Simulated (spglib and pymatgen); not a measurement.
Consider the following.

```
K2Te3
1.0
   16.04230     0.00000     0.00000
    0.00000    10.22366     0.00000
    0.00000     0.00000     4.66032
K Te
8 12
Cartesian
  6.04763   9.92799   3.35837
  9.99467   0.29567   1.30195
  1.97352   0.29567   1.02821
 14.06878   9.92799   3.63211
 14.06878   5.40750   3.63211
  1.97352   4.81616   1.02821
  9.99467   4.81616   1.30195
  6.04763   5.40750   3.35837
  7.74314   7.66774   0.88900
  8.29916   2.55591   3.77132
  0.27801   2.55591   3.21916
 15.76429   7.66774   1.44116
  4.17693   7.66774   1.38304
 11.86537   2.55591   3.27728
  3.84422   2.55591   3.71320
 12.19808   7.66774   0.94712
  1.97144   7.66774   3.18416
 14.07086   2.55591   1.47616
  6.04971   2.55591   0.85400
  9.99259   7.66774   3.80632
```

Problem. Reduce this cell to its standard setting and name the space group.

Solution. Orthorhombic, point group mmm, Pearson symbol oP20; the primitive cell holds 20 atoms. Sites, in one of the equivalent choices of origin:

Space group Pnma (No. 62); a = 16.042 Å, b = 10.224 Å, c = 4.660 Å, α = 90.00°, β = 90.00°, γ = 90.00°

```
atom  site  symmetry       x       y       z
----  ----  --------  ------  ------  ------
K       8d         1  0.1230  0.0289  0.2206
Te      4c       .m.  0.0173  0.2500  0.6908
Te      4c       .m.  0.2396  0.2500  0.7968
Te      4c       .m.  0.3771  0.2500  0.1832
```

Coordinates from mp-7289 of the Materials Project (computed, not measured). (spglib and pymatgen; tolerance 0.01 Å.)
